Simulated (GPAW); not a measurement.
# Does Fe1 on Pt4 111 carry moments in GPAW?

Aim: find out whether Fe1 on Pt4 111 carries moments when they start parallel, and what they gain.

Calculated with GPAW 26.7.0; PBE; plane waves with GPAW's PAW setups, scalar-relativistic.

## Step 1: The structure

The cell holds 5 atoms: 4 Pt and 1 Fe. Its edges and angles: a = 2.775 Å, b = 2.775 Å, c = 20.811 Å, α = 90.0°, β = 90.0°, γ = 120.0°. ideal sites on the substrate's mesh, layer spacings from atomic volumes, unrelaxed, 12 A of vacuum. Vacuum lies along c.

## Step 2: Run 1 (ferro +)

The parallel start comes first: it fits the smallest cell, keeps the most symmetry and shows whether parallel moments form.

order1.py reads:

```python
import json
import numpy as np
from ase import Atoms
from ase.parallel import paropen, parprint
from gpaw import GPAW

atoms = Atoms(['Pt', 'Pt', 'Pt', 'Pt', 'Fe'],
    cell=[[2.774687, 0.0, 0.0],
         [-1.387344, 2.402949, 0.0],
         [0.0, 0.0, 20.8115]],
    scaled_positions=[[0.0, 0.0, 0.288302],
         [0.333333, 0.666667, 0.397124],
         [0.666667, 0.333333, 0.505946],
         [0.0, 0.0, 0.614767],
         [0.333333, 0.666667, 0.711698]],
    pbc=True,
    magmoms=[0.0, 0.0, 0.0, 0.0, 2.6])
atoms.calc = GPAW(mode={'name': 'pw', 'ecut': 450},
    xc='PBE',
    kpts={'size': (18, 18, 1), 'gamma': True},
    occupations={'name': 'fermi-dirac', 'width': 0.05},
    convergence={'density': 1e-05, 'energy': 1e-05},
    maxiter=250,
    mixer={'name': 'pulay', 'beta': 0.03, 'nmaxold': 8, 'weight': 100},
    symmetry={'tolerance': 1e-4},
    txt='order1.txt')
e = atoms.get_potential_energy(force_consistent=True)
res = {'free_energy': e, 'energy_sigma0': atoms.get_potential_energy(), 'fermi_energy': atoms.calc.get_fermi_level()}
res['moments'] = atoms.get_magnetic_moments().tolist()
res['total'] = atoms.get_magnetic_moment()
parprint('site moments (muB):', np.round(res['moments'], 3))
parprint(f"total moment: {res['total']:.3f} muB")
parprint(f'free energy: {e:.6f} eV')
atoms.calc.write('order1.gpw')
with paropen('results.json', 'w') as f:
    json.dump(res, f)
```

The run is started by

```bash
OMP_NUM_THREADS=1 mpirun -n 4 gpaw python order1.py > order1.log
```

Numbers of over 12 decimals in the logs are rounded to 6 here.

Output:

```text
site moments (muB): [-2.500e-02 -4.600e-02  1.000e-03  2.670e-01  2.941e+00]
total moment: 3.206 muB
free energy: -33.214047 eV

--- order1.txt ---
Input parameters:
  mode=PW(ecut=450),
  convergence={'density': 1e-05, 'energy': 1e-05},
  kpts=MonkhorstPack(size=(18, 18, 1), gamma=True),
  maxiter=250,
  mixer=Pulay(name='pulay', nmaxold=8, beta=0.03, weight=100, sigma=0.015, g_ss=None),
  occupations=Occupations(name='fermi-dirac', width=0.05),
  symmetry=Symmetry(tolerance=0.0001),
  xc=XC(name='PBE')

Diagonalizing LCAO Hamiltonian
Converting LCAO to pw mode

        Fe

       Pt

           Pt

        Pt

       Pt

Atoms  # Å, Bohr magnetons
|   | symbol |         x |        y |         z |    initial magnetic moments |
|---|--------|-----------|----------|-----------|-----------------------------|
| 0 |     Pt |  0.000000 | 0.000000 |  5.999997 | ( 0.0000,  0.0000,  0.0000) |
| 1 |     Pt | -0.000002 | 1.601967 |  8.264746 | ( 0.0000,  0.0000,  0.0000) |
| 2 |     Pt |  1.387345 | 0.800982 | 10.529495 | ( 0.0000,  0.0000,  0.0000) |
| 3 |     Pt |  0.000000 | 0.000000 | 12.794223 | ( 0.0000,  0.0000,  0.0000) |
| 4 |     Fe | -0.000002 | 1.601967 | 14.811503 | ( 0.0000,  0.0000,  2.6000) |

Unit cell  # Å
| periodic |         x |        y |         z |   lengths |     angles |
|----------|-----------|----------|-----------|-----------|------------|
|      yes |  2.774687 | 0.000000 |  0.000000 |  2.774687 |  90.000000 |
|      yes | -1.387344 | 2.402949 |  0.000000 |  2.774687 |  90.000000 |
|      yes |  0.000000 | 0.000000 | 20.811500 | 20.811500 | 120.000013 |

Number of symmetries: 6

BZ-sampling:
  Number of BZ points: 324
  Number of IBZ points: 37

  Monkhorst-Pack size: [18, 18, 1]
  Monkhorst-Pack shift: [0.027778, 0.027778, 0.0]

K-points  # in reciprocal-cell coordinates
|     |                                coordinates |     weight |
|-----|--------------------------------------------|------------|
|   0 | ( -0.00000000,  -0.00000000,   0.00000000) | 0.00308642 |
|   1 | (  0.05555556,  -0.00000000,   0.00000000) | 0.01851852 |
|   2 | (  0.11111111,  -0.05555556,   0.00000000) | 0.01851852 |
|   3 | (  0.11111111,  -0.00000000,   0.00000000) | 0.01851852 |
|   4 | (  0.16666667,  -0.05555556,   0.00000000) | 0.03703704 |
|   5 | (  0.16666667,  -0.00000000,   0.00000000) | 0.01851852 |
|   6 | (  0.22222222,  -0.11111111,   0.00000000) | 0.01851852 |
|   7 | (  0.22222222,  -0.05555556,   0.00000000) | 0.03703704 |
|   8 | (  0.22222222,  -0.00000000,   0.00000000) | 0.01851852 |
|   9 | (  0.27777778,  -0.11111111,   0.00000000) | 0.03703704 |
| ... |                                            |            |
|  36 | (  0.50000000,   0.50000000,   0.00000000) | 0.00925926 |

Plane wave coefficients: 3040
Cutoff: 450.000000 eV

Spin-components: 2 (collinear spins)
Bands:           49
Projectors:      30
Spin-degeneracy: 1
Datatype:        complex128

Parallelization:
  kpt:    4
  domain: 1
  band:   1

Density:
  Valence electrons: 72.0
  Components: 2
  Grid points: [ 14  14 105]
  Charge: 0.0  # |e|

Potential:
  Grid points: [ 14  14 105]

species:
  Pt:
    name:    Platinum
    Z:       78.0
    valence: 16
    core:    62
    charge:  0.0  # [|e|]
    compensation charges:
      type: gauss
      rc: 0.41  # [Å]
      lmax: 2
    cutoffs:
      filter: 2.26  # [Å]
      core: 2.26  # [Å]
    projectors
    | kind |    occ | energy [eV] | rcut [Å] |
    |------|--------|-------------|----------|
    |   6s |  1.000 |      -5.628 |    1.307 |
    |   5p |  6.000 |     -56.051 |    1.371 |
    |   6p |  0.000 |      -0.845 |    1.371 |
    |   5d |  9.000 |      -6.153 |    1.307 |
    |    s |        |      21.583 |    1.307 |
    |    d |        |      21.058 |    1.307 |

    Using partial waves for Pt as LCAO basis

  Fe:
    name:    Iron
    Z:       26.0
    valence: 8
    core:    18
    charge:  0.0  # [|e|]
    compensation charges:
      type: gauss
      rc: 0.33  # [Å]
      lmax: 2
    cutoffs:
      filter: 2.06  # [Å]
      core: 2.67  # [Å]
    projectors
    | kind |    occ | energy [eV] | rcut [Å] |
    |------|--------|-------------|----------|
    |   4s |  2.000 |      -5.291 |    1.164 |
    |   4p |  0.000 |      -1.326 |    1.058 |
    |   3d |  6.000 |      -7.505 |    1.058 |
    |    s |        |      21.920 |    1.164 |
    |    p |        |      25.885 |    1.058 |
    |    d |        |      19.706 |    1.058 |

    Using partial waves for Fe as LCAO basis

Reference energy: -2036120.905670  # eV

eigensolver:
  PPCG
  Converge bands: occupied
  niter=2

density mixing:
  Pulay-Mixer
  Linear mixing parameters: 0.03
  Old densities: 8
  Fourier metric: weight=100, sigma=0.015

occupation numbers:
  Fermi-Dirac:
    width: 0.0500  # eV

poisson solver:
  ecut: 3600.000000  # eV

xc functional:
  name: PBE with 2 nearest neighbor stencil

convergence criteria:
- Maximum integral of absolute [dens]ity change: 1e-05 electrons / valence electron
- Maximum [total energy] change in last 3 cyles: 1e-05 eV / valence electron
- Maximum integral of absolute [eigenst]ate change: 4e-08 eV^2 / valence electron
maximum number of iterations: 250

SCF iterations
|iter     |      energy | eigst |  dens |  magmom |
|---------|-------------|-------|-------|---------|
|iter:   1|       0s |  -44.094061 | +0.24 |       |  +2.6016|
|iter:   2|       4s |  -55.122383 | -0.77 | -0.75 |  +2.5292|
|iter:   3|       8s |  -35.153792 | -1.28 | -0.76 |  +2.5192|
|iter:   4|      11s |  -35.708225 | -2.81 | -1.12 |  +2.5194|
|iter:   5|      15s |  -34.305580 | -2.12 | -1.10 |  +2.5262|
|iter:   6|      19s |  -34.330420 | -1.68 | -1.18 |  +2.5583|
|iter:   7|      23s |  -33.906573 | -1.83 | -1.23 |  +2.5796|
|iter:   8|      26s |  -33.747538 | -2.66 | -1.33 |  +2.5916|
|iter:   9|      30s |  -33.376092 | -2.35 | -1.39 |  +2.6085|
|iter:  10|      34s |  -33.167659 | -2.43 | -1.36 |  +2.6526|
[... 37 iterations left out ...]
|iter:  48|     159s |  -33.177764c| -7.85c| -4.66 |  +3.2042|
|iter:  49|     160s |  -33.177764c| -8.33c| -4.77 |  +3.2043|
|iter:  50|     162s |  -33.177765c| -8.97c| -4.77 |  +3.2044|
|iter:  51|     164s |  -33.177768c| -8.42c| -4.80 |  +3.2049|
|iter:  52|     166s |  -33.177770c| -8.54c| -4.87 |  +3.2052|
|iter:  53|     168s |  -33.177770c| -9.10c| -4.88 |  +3.2052|
|iter:  54|     169s |  -33.177769c| -9.77c| -4.89 |  +3.2052|
|iter:  55|     171s |  -33.177769c| -9.22c| -4.90 |  +3.2053|
|iter:  56|     173s |  -33.177771c| -8.84c| -4.97 |  +3.2057|
|iter:  57|     175s |  -33.177771c| -9.30c| -5.05c|  +3.2058|

Converged in 57 steps
Energy contributions relative to reference atoms: (reference = -2036120.905670)

Energy contributions:
  Kinetic:         -12.155848
  Coulomb:           6.485311
  Zero:             -2.057461
  External:          0.000000
  Xc:              -25.413496
  Entropy:          -0.072553
  Spinorbit:         0.000000
  ----------------------------
  Free energy:     -33.214047
  Extrapolated:    -33.177771

dipole moment: (-11.648748, -15.173992, 0.102151)  # |e|*Ang

Total magnetic moment: (0.000000, 0.000000, 3.205754)

Local magnetic moments
|        x |        y |         z |
|----------|----------|-----------|
| 0.000000 | 0.000000 | -0.024831 |  # Pt   0
| 0.000000 | 0.000000 | -0.045632 |  # Pt   1
| 0.000000 | 0.000000 |  0.000928 |  # Pt   2
| 0.000000 | 0.000000 |  0.267482 |  # Pt   3
| 0.000000 | 0.000000 |  2.941211 |  # Fe   4

Fermi level: 3.738
Eigenvalues  # (at kpt = [-0.000, -0.000, 0.000])
| band index |      eig [eV] | occ [0-1] |      eig [eV] | occ [0-1] |
|------------|---------------|-----------|---------------|-----------|
|          0 |       -49.335 |     1.000 |       -49.182 |     1.000 |
|        ... |               |           |               |           |
|         32 |         1.822 |     1.000 |         2.849 |     1.000 |
|         33 |         2.150 |     1.000 |         2.849 |     1.000 |
|         34 |         2.150 |     1.000 |         3.245 |     1.000 |
|         35 |         2.461 |     1.000 |         3.599 |     0.941 |
|         36 |         2.461 |     1.000 |         3.599 |     0.941 |
|         37 |         3.093 |     1.000 |         3.880 |     0.055 |
|         38 |         3.093 |     1.000 |         4.251 |     0.000 |
|         39 |         3.378 |     0.999 |         4.289 |     0.000 |
|         40 |         3.688 |     0.731 |         4.290 |     0.000 |
|         41 |         3.688 |     0.731 |         5.073 |     0.000 |
|         42 |         4.169 |     0.000 |         5.073 |     0.000 |
|         43 |         8.259 |     0.000 |         8.409 |     0.000 |
|         44 |         9.228 |     0.000 |         9.299 |     0.000 |
|         45 |        10.461 |     0.000 |        10.623 |     0.000 |
|         46 |        12.450 |     0.000 |        12.507 |     0.000 |
|        ... |               |           |               |           |
|         48 |        16.240 |     0.000 |        16.409 |     0.000 |

No gap
No difference between direct/indirect transitions
```

The job ended after 3 min (4 MPI ranks of Arm Neoverse V2, shared host; peak memory 1 GiB; 12 min of CPU time).

Spin moment in the augmentation sphere by atom:

```csv
atom,spin moment in the augmentation sphere (μB)
Pt1,-0.02
Pt2,-0.05
Pt3,0.00
Pt4,0.27
Fe5,2.94
```

This step gave:

```yaml
magnetization: 3.206 μB
final_state: ferromagnetic
```

After 57 cycles the largest moment stands at 2.94 μB.

## Step 3: Order 2, typed as no spin polarisation

This run holds no moments, which gives a state to set the others against.

nospin.py is the script of step 2 with these lines changed:

```diff
@@ -15,4 +15,3 @@
          [0.333333, 0.666667, 0.711698]],
-    pbc=True,
-    magmoms=[0.0, 0.0, 0.0, 0.0, 2.6])
+    pbc=True)
 atoms.calc = GPAW(mode={'name': 'pw', 'ecut': 450},
@@ -25,11 +24,7 @@
     symmetry={'tolerance': 1e-4},
-    txt='order1.txt')
+    txt='nospin.txt')
 e = atoms.get_potential_energy(force_consistent=True)
 res = {'free_energy': e, 'energy_sigma0': atoms.get_potential_energy(), 'fermi_energy': atoms.calc.get_fermi_level()}
-res['moments'] = atoms.get_magnetic_moments().tolist()
-res['total'] = atoms.get_magnetic_moment()
-parprint('site moments (muB):', np.round(res['moments'], 3))
-parprint(f"total moment: {res['total']:.3f} muB")
 parprint(f'free energy: {e:.6f} eV')
-atoms.calc.write('order1.gpw')
+atoms.calc.write('nospin.gpw')
 with paropen('results.json', 'w') as f:
```

The run is started by

```bash
OMP_NUM_THREADS=1 mpirun -n 4 gpaw python nospin.py > nospin.log
```

Output:

```text
free energy: -32.368218 eV

--- nospin.txt ---
Input parameters:
  mode=PW(ecut=450),
  convergence={'density': 1e-05, 'energy': 1e-05},
  kpts=MonkhorstPack(size=(18, 18, 1), gamma=True),
  maxiter=250,
  mixer=Pulay(name='pulay', nmaxold=8, beta=0.03, weight=100, sigma=0.015, g_ss=None),
  occupations=Occupations(name='fermi-dirac', width=0.05),
  symmetry=Symmetry(tolerance=0.0001),
  xc=XC(name='PBE')

Diagonalizing LCAO Hamiltonian
Converting LCAO to pw mode

        Fe

       Pt

           Pt

        Pt

       Pt

Atoms  # Å, Bohr magnetons
|   | symbol |         x |        y |         z |    initial magnetic moments |
|---|--------|-----------|----------|-----------|-----------------------------|
| 0 |     Pt |  0.000000 | 0.000000 |  5.999997 | ( 0.0000,  0.0000,  0.0000) |
| 1 |     Pt | -0.000002 | 1.601967 |  8.264746 | ( 0.0000,  0.0000,  0.0000) |
| 2 |     Pt |  1.387345 | 0.800982 | 10.529495 | ( 0.0000,  0.0000,  0.0000) |
| 3 |     Pt |  0.000000 | 0.000000 | 12.794223 | ( 0.0000,  0.0000,  0.0000) |
| 4 |     Fe | -0.000002 | 1.601967 | 14.811503 | ( 0.0000,  0.0000,  0.0000) |

Unit cell  # Å
| periodic |         x |        y |         z |   lengths |     angles |
|----------|-----------|----------|-----------|-----------|------------|
|      yes |  2.774687 | 0.000000 |  0.000000 |  2.774687 |  90.000000 |
|      yes | -1.387344 | 2.402949 |  0.000000 |  2.774687 |  90.000000 |
|      yes |  0.000000 | 0.000000 | 20.811500 | 20.811500 | 120.000013 |

Number of symmetries: 6

BZ-sampling:
  Number of BZ points: 324
  Number of IBZ points: 37

  Monkhorst-Pack size: [18, 18, 1]
  Monkhorst-Pack shift: [0.027778, 0.027778, 0.0]

Plane wave coefficients: 3040
Cutoff: 450.000000 eV

Spin-components: 1 (collinear spins)
Bands:           48
Projectors:      30
Spin-degeneracy: 2
Datatype:        complex128

Parallelization:
  kpt:    4
  domain: 1
  band:   1

Density:
  Valence electrons: 72.0
  Components: 1
  Grid points: [ 14  14 105]
  Charge: 0.0  # |e|

Potential:
  Grid points: [ 14  14 105]

[... setups left out ...]
Reference energy: -2036120.905670  # eV

eigensolver:
  PPCG
  Converge bands: occupied
  niter=2

density mixing:
  Pulay-Mixer
  Linear mixing parameters: 0.03
  Old densities: 8
  Fourier metric: weight=100, sigma=0.015

occupation numbers:
  Fermi-Dirac:
    width: 0.0500  # eV

poisson solver:
  ecut: 3600.000000  # eV

xc functional:
  name: PBE with 2 nearest neighbor stencil

convergence criteria:
- Maximum integral of absolute [dens]ity change: 1e-05 electrons / valence electron
- Maximum [total energy] change in last 3 cyles: 1e-05 eV / valence electron
- Maximum integral of absolute [eigenst]ate change: 4e-08 eV^2 / valence electron
maximum number of iterations: 250

SCF iterations
|iter     |      energy | eigst |  dens |
|---------|-------------|-------|-------|
|iter:   1|       0s |  -45.626866 | +0.24 |       |
|iter:   2|       2s |  -55.663620 | -0.71 | -0.84 |
|iter:   3|       4s |  -34.924871 | -1.23 | -0.77 |
|iter:   4|       6s |  -35.979162 | -2.54 | -1.09 |
|iter:   5|       7s |  -33.946449 | -2.00 | -1.04 |
|iter:   6|       9s |  -35.663315 | -1.35 | -1.22 |
|iter:   7|      11s |  -34.397146 | -1.90 | -1.00 |
|iter:   8|      13s |  -34.241390 | -2.22 | -1.23 |
|iter:   9|      15s |  -33.600829 | -2.16 | -1.30 |
|iter:  10|      17s |  -33.390239 | -3.24 | -1.26 |
[... 20 iterations left out ...]
|iter:  31|      58s |  -32.327822c| -7.57c| -4.11 |
|iter:  32|      60s |  -32.327836c| -6.76 | -4.16 |
|iter:  33|      62s |  -32.327830c| -7.80c| -4.28 |
|iter:  34|      63s |  -32.327836c| -7.00 | -4.34 |
|iter:  35|      65s |  -32.327833c| -7.78c| -4.46 |
|iter:  36|      67s |  -32.327834c| -7.75c| -4.56 |
|iter:  37|      68s |  -32.327835c| -8.00c| -4.69 |
|iter:  38|      70s |  -32.327837c| -7.64c| -4.72 |
|iter:  39|      71s |  -32.327837c| -8.13c| -4.90 |
|iter:  40|      72s |  -32.327836c| -8.16c| -5.02c|

Converged in 40 steps
Energy contributions relative to reference atoms: (reference = -2036120.905670)

Energy contributions:
  Kinetic:         -27.069599
  Coulomb:          18.748976
  Zero:             -2.018846
  External:          0.000000
  Xc:              -21.947985
  Entropy:          -0.080764
  Spinorbit:         0.000000
  ----------------------------
  Free energy:     -32.368218
  Extrapolated:    -32.327836

dipole moment: (-11.622612, -15.211469, 0.057509)  # |e|*Ang

Fermi level: 3.598
Eigenvalues  # (at kpt = [-0.000, -0.000, 0.000])
| band index |      eig [eV] | occ [0-2] |
|------------|---------------|-----------|
|          0 |       -49.675 |     2.000 |
|        ... |               |           |
|         32 |         2.362 |     2.000 |
|         33 |         2.566 |     2.000 |
|         34 |         2.566 |     2.000 |
|         35 |         3.034 |     2.000 |
|         36 |         3.034 |     2.000 |
|         37 |         3.437 |     1.924 |
|         38 |         3.437 |     1.924 |
|         39 |         3.512 |     1.699 |
|         40 |         3.864 |     0.010 |
|         41 |         3.864 |     0.010 |
|         42 |         4.175 |     0.000 |
|         43 |         8.460 |     0.000 |
|         44 |         9.304 |     0.000 |
|         45 |        10.542 |     0.000 |
|         46 |        12.409 |     0.000 |
|         47 |        13.089 |     0.000 |

No gap
No difference between direct/indirect transitions
```

It took 77 s on 4 MPI ranks; peak memory 0.85 GiB.

Numbers from this step:

* final state: non-magnetic (no spin polarisation)

It lies 846 meV a seeded atom over the first start.

## Step 4: Ranking

These are free energies at a smearing of 0.05 eV, so its entropy term is in the differences. They are divided by the number of seeded atoms, so that cells of unlike size compare.

Orders:

```csv
start,final state,typed order kept,energy over the lowest (meV a seeded atom),largest site moment (μB),net moment (μB a primitive cell),mesh matched,CPU time (s)
ferro +,ferromagnetic,yes,0,2.941,3.206,yes,729
no spin polarisation,non-magnetic,-,845.8,0,0,yes,309.1
```

## Step 5: Summary of results

```json
{
 "lower run": "with moments",
 "largest site moment": "2.94 μB",
 "energy gained by spin polarisation": "846 meV a seeded atom"
}
```

**Reading.** The crystal holds moments, up to 2.94 μB, and gains 846 meV a seeded atom by them. No antiferromagnetic order was tried, so the session says nothing on how the moments order.

[Logs and program files are shortened in this print: banners, set-up blocks, solver, clock and traceback lines can be left out without a mark of their own.]

[Logs are printed without paths, hosts, clocks, repeated set-up lines and the standing remarks that a program may print on its own settings, such as how far it seeks lower states.]

[Hosts, paths, dates, database ids (printed as entryN), source tags and the programs' standing remarks are cut or masked in the printed files.]

[Where a cell is said to come from a database of computed structures, the database is the Materials Project.]
